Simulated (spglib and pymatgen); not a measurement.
Space group Pm-3m (No. 221); a = 4.128 Å, b = 4.128 Å, c = 4.128 Å, α = 90.00°, β = 90.00°, γ = 90.00°

```csv
atom,site,symmetry,x,y,z
Yb,1a,m-3m,0.0000,0.0000,0.0000
B,6f,4m.m,0.2014,0.5000,0.5000
```

**Question.** List the spots of the zero-order Laue zone for the beam along [111].

**Answer.** one of each Friedel pair, out to 0.91 1/Å (kinematic intensities, thin crystal, no double diffraction; above 0.5 % of the strongest):

| hkl | g (1/Å) | d (Å) | I (%) |
|---|---|---|---|
| 1 0 -1 | 0.343 | 2.919 | 100 |
| 1 -1 0 | 0.343 | 2.919 | 100 |
| 0 1 -1 | 0.343 | 2.919 | 100 |
| 2 -1 -1 | 0.593 | 1.685 | 8.1 |
| 1 1 -2 | 0.593 | 1.685 | 8.1 |
| 1 -2 1 | 0.593 | 1.685 | 8.1 |
| 2 0 -2 | 0.685 | 1.460 | 16 |
| 2 -2 0 | 0.685 | 1.460 | 16 |
| 0 2 -2 | 0.685 | 1.460 | 16 |
| 3 -1 -2 | 0.906 | 1.103 | 12 |
| 3 -2 -1 | 0.906 | 1.103 | 12 |
| 2 1 -3 | 0.906 | 1.103 | 12 |
| 2 -3 1 | 0.906 | 1.103 | 12 |
| 1 2 -3 | 0.906 | 1.103 | 12 |
| 1 -3 2 | 0.906 | 1.103 | 12 |

Coordinates from mp-419 of the Materials Project (computed, not measured). By spglib and pymatgen, symprec 0.01 Å.
